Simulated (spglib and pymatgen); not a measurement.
**HoB2Os structure problem**

```
CELL_PARAMETERS angstrom
      5.86079     0.00000     0.00000
      0.00000     5.28879     0.00000
      0.00000     0.00000     6.34624
ATOMIC_POSITIONS crystal
  Ho 0.00978 0.25000 0.66540
  Ho 0.99022 0.75000 0.33460
  Ho 0.49022 0.75000 0.16540
  Ho 0.50978 0.25000 0.83460
  B  0.36214 0.08233 0.46106
  B  0.63786 0.91767 0.53894
  B  0.13786 0.91767 0.96106
  B  0.86214 0.08233 0.03894
  B  0.86214 0.41767 0.03894
  B  0.13786 0.58233 0.96106
  B  0.63786 0.58233 0.53894
  B  0.36214 0.41767 0.46106
  Os 0.17663 0.25000 0.18032
  Os 0.82337 0.75000 0.81968
  Os 0.32337 0.75000 0.68032
  Os 0.67663 0.25000 0.31968
```

Task: Compute the reciprocal basis b1, b2, b3 (a_i·b_j = 2π δ_ij).

Result: rows in 1/Å:
```
1.0721  0.0000  0.0000
0.0000  1.1880  0.0000
0.0000  0.0000  0.9901
```

Zone volume 1.261 Å⁻³.

Task: Reduce the Γ-centred 4×4×4 Monkhorst–Pack mesh by symmetry and time reversal: how many points are left?

Result: 27 of 64.

Coordinates from mp-1189925 of the Materials Project (computed, not measured). By spglib and pymatgen, symprec 0.01 Å.
